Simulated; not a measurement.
Z-matrix (Å, degrees):
```
Si
H 1 1.4713
H 1 1.4713 2 114.65
Si 1 2.1217 2 121.55 3 -163.21
H 4 1.4713 1 121.55 2 180.00
H 4 1.4713 5 114.65 1 -163.21
```
Charge 0, spin multiplicity 1.

All values below come from an electronic-structure code with frozen-core CCSD(T)/def2-TZVPP // CAM-B3LYP-D3(BJ)/def2-TZVP. The restricted HF reference is unstable towards unrestricted orbitals.

- HF energy = -580.13443 Ha
- MP2 correlation energy = -0.24526 Ha

Problem. Estimate the CCSD correlation energy, the (T) correction, the total energy and the T1 diagnostic.

Solution. 
```json
{
 "CCSD correlation energy": "-0.28662 Ha",
 "(T) correction": "-0.01287 Ha",
 "CCSD(T) total energy": "-580.43392 Ha",
 "T1 diagnostic": "0.016"
}
```
